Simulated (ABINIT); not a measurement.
**ABINIT run on Ta₃N (P1, 4 atoms in the cell): self-consistent single point**

Computed with PBEsol, norm-conserving pseudopotentials (PseudoDojo nc-sr-04 PBEsol standard) (plane waves; ABINIT).

Input as run:

```
# Ta3N, PseudoDojo nc-sr-04 PBEsol standard
pp_dirpath "./"
pseudos "Ta.upf, N.upf"
acell 3*1.0 Angstrom
rprim
         3.0322200000    0.0000000000    0.0000000000
        -1.5161100000    2.6259800000    0.0000000000
         0.0000000000    0.0000000000    7.5241400000
natom 4
ntypat 2
znucl 73 7
typat 1 1 1 2
xcart
        -1.4240351236    2.6104105646    3.7161125529
        -0.0153096788    1.7604990077    1.2565088076
         1.5094982443    0.8165616109    6.2761033741
         2.9620680742    0.0644861909    0.0374852655
      Angstrom
ecut 1143 eV
ixc -116133
occopt 3
tsmear 0.00367493
nband 29
kptopt 1
ngkpt 8 8 3
nshiftk 1
shiftk 0 0 0
nstep 60
tolvrs 1.0e-11
prtwf 0
prtden 0
enunit 1
```

The program printed (abridged):

```
 Symmetries : space group P1 (#  1); Bravais aP (primitive triclinic)

 -outvars: echo values of preprocessed input variables --------
            acell      1.8897261329E+00  1.8897261329E+00  1.8897261329E+00 Bohr
             ecut      4.20044789E+01 Hartree
           enunit           1
              ixc     -116133
         kptrlatt        8    0    0      0    8    0      0    0    3
          kptrlen      4.26556920E+01
            natom           4
            nband          29
            ngfft          36      36      90
             nkpt          98
            nstep          60
             nsym           1
           ntypat           2
           occopt           3
            rprim      3.0322200000E+00  0.0000000000E+00  0.0000000000E+00
                      -1.5161100000E+00  2.6259800000E+00  0.0000000000E+00
                       0.0000000000E+00  0.0000000000E+00  7.5241400000E+00
          spgroup           1
           tolvrs      1.00000000E-11
           tsmear      3.67493000E-03 Hartree
            typat      1  1  1  2
             xred      2.7401000001E-02  9.9407100001E-01  4.9389200000E-01
                       3.3015900000E-01  6.7041600001E-01  1.6699700000E-01
                       6.5329700000E-01  3.1095500000E-01  8.3412900001E-01
                       9.8914300001E-01  2.4557000015E-02  4.9820000027E-03
            znucl       73.00000    7.00000

== DATASET  1 ==================================================================

 Real(R)+Recip(G) space primitive vectors, cartesian coordinates (Bohr,Bohr^-1):
 R(1)=  5.7300654  0.0000000  0.0000000  G(1)=  0.1745181  0.1007580  0.0000000
 R(2)= -2.8650327  4.9623830  0.0000000  G(2)=  0.0000000  0.2015161  0.0000000
 R(3)=  0.0000000  0.0000000 14.2185640  G(3)=  0.0000000  0.0000000  0.0703306
 Unit cell volume ucvol=  4.0430173E+02 bohr^3
 Angles (23,13,12)=  9.00000000E+01  9.00000000E+01  1.19999996E+02 degrees

 getcut: wavevector=  0.0000  0.0000  0.0000  ngfft=  36  36  90
         ecut(hartree)=     42.004   => boxcut(ratio)=   2.15343

12 -116133 3 -1 1432                          pspcod,pspxc,lmax,lloc,mmax
     nproj     2     2     2     2

12 -116133 1 -1 1058                          pspcod,pspxc,lmax,lloc,mmax
     nproj     2     2     0     0

   3.09709448E+03                                ecore*ucvol(ha*bohr**3)

_setup2: Arith. and geom. avg. npw (full set) are    5256.901    5256.884

--- !BeginCycle
solver: {iscf: 7, nstep: 60, nline: 4, wfoptalg: 0, }
tolerances: {tolvrs: 1.00E-11, }
...

     iter   Etot(hartree)      deltaE(h)  residm     vres2
 ETOT  1  -205.43044654102    -2.054E+02 1.112E-01 8.796E+02
 ETOT  2  -205.38428779286     4.616E-02 2.118E-02 1.801E+03
 ETOT  3  -205.65136125345    -2.671E-01 9.068E-03 1.033E+02
 ETOT  4  -205.65437938418    -3.018E-03 5.122E-03 1.171E+02
 ETOT  5  -205.65751586669    -3.136E-03 2.297E-03 9.839E-01
 ETOT  6  -205.65752691301    -1.105E-05 2.662E-03 6.528E-01
   [... 2 lines left out ...]
 ETOT  9  -205.65754713529    -6.051E-09 1.240E-03 2.133E-06
 ETOT 10  -205.65754713541    -1.232E-10 1.061E-03 7.685E-08
 ETOT 11  -205.65754713541    -3.212E-12 7.945E-04 2.272E-09
 ETOT 12  -205.65754713541     9.948E-13 8.328E-04 9.025E-11
 ETOT 13  -205.65754713541     3.411E-13 6.749E-04 2.079E-12

 At SCF step   13       vres2   =  2.08E-12 < tolvrs=  1.00E-11 =>converged.

 Cartesian components of stress tensor (hartree/bohr^3)
  sigma(1 1)=  1.43748685E-04  sigma(3 2)=  2.75452647E-05
  sigma(2 2)=  1.54602809E-04  sigma(3 1)= -2.73287959E-05
  sigma(3 3)=  1.80836748E-04  sigma(2 1)=  3.26857428E-06

 ----iterations are completed or convergence reached----

 reduced coordinates (array xred) for    4 atoms
       0.027401000001      0.994071000008      0.493892000003
       0.330158999997      0.670416000008      0.166997000003
       0.653297000003      0.310955000000      0.834129000005
       0.989143000011      0.024557000015      0.004982000003
 cartesian forces (eV/Angstrom) at end:
    1     -0.09583076341077     0.03837736753609     0.66300108580923
    2     -0.34577696457779     0.35648684074934     0.73053251168103
    3     -0.50736650899544     0.81847645330240    -0.87222427014380
    4      0.94897423698400    -1.21334066158784    -0.52130932734646
 frms,max,avg= 6.8087932E-01 1.2133407E+00  -1.974E-07 -6.017E-08 -1.796E-07 e/A
 length scales=  1.889726132886  1.889726132886  1.889726132886 bohr
              =  1.000000000000  1.000000000000  1.000000000000 angstroms
 Fermi (or HOMO) energy (eV) =  13.78678   Average Vxc (eV)= -13.26841
 Eigenvalues (   eV  ) for nkpt=  98  k points:
 kpt#   1, nband= 29, wtk=  0.00521, kpt=  0.0000  0.0000  0.0000 (reduced coord)
 -54.52761  -54.45762  -53.96719  -21.41205  -20.97761  -20.73645  -20.72908  -20.67318
 -20.66663  -20.27862  -20.07702  -20.06850   -3.46738    5.02673    7.12528    7.75962
   7.85908   10.50183   12.22015   13.19692   13.21718   13.31089   14.05590   14.15447
  14.93467   15.66576   15.72859   16.06980   16.19955
 prteigrs : prtvol=0 or 1, do not print more k-points.

--- !EnergyTerms
comment             : Components of total free energy in Hartree
kinetic             :  5.84233065918123E+01
hartree             :  2.68187629683396E+01
xc                  : -4.71414834913558E+01
Ewald energy        : -1.53984201705586E+02
psp_core            :  7.66035430718639E+00
local_psp           : -1.10075161819517E+02
non_local_psp       :  1.26443432501153E+01
internal            : -2.05654079899006E+02
'-kT*entropy'       : -3.46723640652169E-03
total_energy        : -2.05657547135412E+02
total_energy_eV     : -5.59622645880775E+03
band_energy         : -1.93296615126699E+01
...

-Cartesian components of stress tensor (GPa)         [Pressure= -4.6994E+00 GPa]
- sigma(1 1)=  4.22923162E+00  sigma(3 2)=  8.10409529E-01
- sigma(2 2)=  4.54857092E+00  sigma(3 1)= -8.04040800E-01
- sigma(3 3)=  5.32039992E+00  sigma(2 1)=  9.61647593E-02

 Calculation completed.
```

The run converged in 13 iterations.

The starting cell comes from a database of computed structures (which also holds hypothetical and non-ambient phases and stackings), without a prior relaxation at this level. Its atoms were displaced at random from the sites of space group no. 164. Spin polarisation is off. With a pressure of about -5 GPa the cell is away from its equilibrium volume at this level. Forces in this geometry exceed 1 eV/Å.

Cost on one core of a shared machine: roughly 9 min.
